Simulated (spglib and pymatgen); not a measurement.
# Ca₂Mn₂Si₄H₆O₁₇: a form to analyse

```cif
data_H12Ca4Mn4O34Si8
_chemical_formula_sum 'Ca4 Mn4 Si8 H12 O34'
_space_group_name_H-M_alt 'C2'
_space_group_IT_number 5
_space_group_name_Hall 'C 2y'
_cell_length_a 9.08875
_cell_length_b 6.03641
_cell_length_c 12.03167
_cell_angle_alpha 90.000
_cell_angle_beta 94.143
_cell_angle_gamma 90.000
loop_
_atom_site_label
_atom_site_type_symbol
_atom_site_symmetry_multiplicity
_atom_site_Wyckoff_symbol
_atom_site_fract_x
_atom_site_fract_y
_atom_site_fract_z
_atom_site_occupancy
Ca1 Ca 4 c 0.19790 0.50420 0.26620 1
Mn1 Mn 4 c 0.25070 0.75590 0.00020 1
Si1 Si 4 c 0.03600 0.00460 0.14850 1
Si2 Si 4 c 0.09970 0.01430 0.39590 1
H1 H 4 c 0.28560 0.23610 0.50700 1
H2 H 4 c 0.37550 0.06360 0.32520 1
H3 H 4 c 0.10260 0.49680 0.80190 1
O1 O 4 c 0.36850 0.50460 0.07910 1
O2 O 4 c 0.48830 0.49800 0.27940 1
O3 O 4 c 0.12640 0.23150 0.12640 1
O4 O 4 c 0.12920 0.77980 0.12710 1
O5 O 2 b 0.50000 0.56670 0.50000 1
O6 O 4 c 0.22440 0.20200 0.38620 1
O7 O 4 c 0.32840 0.26350 0.58820 1
O8 O 4 c 0.35610 0.00670 0.05710 1
O9 O 4 c 0.05960 0.48150 0.72310 1
```

Problem. Compute the powder pattern for neutron radiation (λ = 1.5401 Å).

Solution. Simulated powder pattern, neutron, λ = 1.5401 Å (kinematic, ideal powder, no thermal factors, coherent scattering alone; the 30 strongest lines at most, above 1 %, up to 2θ = 90°):

```json
[
 {"2θ (°)": "17.63", "d (Å)": "5.024", "I/Imax (%)": "100", "hkl": "(110)"},
 {"2θ (°)": "20.42", "d (Å)": "4.345", "I/Imax (%)": "43", "hkl": "(-2 0 1)"},
 {"2θ (°)": "21.43", "d (Å)": "4.142", "I/Imax (%)": "24", "hkl": "(201)"},
 {"2θ (°)": "29.05", "d (Å)": "3.070", "I/Imax (%)": "39", "hkl": "(113)"},
 {"2θ (°)": "29.56", "d (Å)": "3.018", "I/Imax (%)": "20", "hkl": "(020)"},
 {"2θ (°)": "29.75", "d (Å)": "3.000", "I/Imax (%)": "27", "hkl": "(004)"},
 {"2θ (°)": "36.20", "d (Å)": "2.479", "I/Imax (%)": "32", "hkl": "(-2 2 1)"},
 {"2θ (°)": "37.07", "d (Å)": "2.422", "I/Imax (%)": "61", "hkl": "(204)"},
 {"2θ (°)": "38.24", "d (Å)": "2.351", "I/Imax (%)": "51", "hkl": "(-2 2 2)"},
 {"2θ (°)": "39.90", "d (Å)": "2.257", "I/Imax (%)": "38", "hkl": "(-4 0 1)"},
 {"2θ (°)": "41.22", "d (Å)": "2.187", "I/Imax (%)": "53", "hkl": "(-2 0 5)"},
 {"2θ (°)": "41.63", "d (Å)": "2.167", "I/Imax (%)": "32", "hkl": "(-2 2 3)"},
 {"2θ (°)": "42.43", "d (Å)": "2.128", "I/Imax (%)": "73", "hkl": "(024)"},
 {"2θ (°)": "43.24", "d (Å)": "2.090", "I/Imax (%)": "33", "hkl": "(223)"},
 {"2θ (°)": "43.65", "d (Å)": "2.071", "I/Imax (%)": "48", "hkl": "(402)"},
 {"2θ (°)": "45.29", "d (Å)": "2.000", "I/Imax (%)": "37", "hkl": "(006)"},
 {"2θ (°)": "46.14", "d (Å)": "1.965", "I/Imax (%)": "37", "hkl": "(-2 2 4)"},
 {"2θ (°)": "48.40", "d (Å)": "1.879", "I/Imax (%)": "21", "hkl": "(025)"},
 {"2θ (°)": "50.29", "d (Å)": "1.812", "I/Imax (%)": "20", "hkl": "(420)"},
 {"2θ (°)": "56.92", "d (Å)": "1.616", "I/Imax (%)": "59", "hkl": "(423)"},
 {"2θ (°)": "61.36", "d (Å)": "1.509", "I/Imax (%)": "31", "hkl": "(040)"},
 {"2θ (°)": "64.49", "d (Å)": "1.443", "I/Imax (%)": "20", "hkl": "(-2 2 7)"},
 {"2θ (°)": "67.65", "d (Å)": "1.383", "I/Imax (%)": "45", "hkl": "(-4 2 6)"},
 {"2θ (°)": "70.55", "d (Å)": "1.333", "I/Imax (%)": "20", "hkl": "(009)"},
 {"2θ (°)": "72.64", "d (Å)": "1.300", "I/Imax (%)": "45", "hkl": "(622)"},
 {"2θ (°)": "73.91", "d (Å)": "1.281", "I/Imax (%)": "32", "hkl": "(244)"},
 {"2θ (°)": "78.30", "d (Å)": "1.220", "I/Imax (%)": "69", "hkl": "(442)+(029)"},
 {"2θ (°)": "78.97", "d (Å)": "1.211", "I/Imax (%)": "19", "hkl": "(427)"},
 {"2θ (°)": "79.47", "d (Å)": "1.205", "I/Imax (%)": "27", "hkl": "(046)"},
 {"2θ (°)": "84.96", "d (Å)": "1.140", "I/Imax (%)": "23", "hkl": "(-3 3 8)"}
]
```

Structure: Materials Project mp-744672, relaxed with DFT. Analysis: spglib and pymatgen, 0.01 Å.
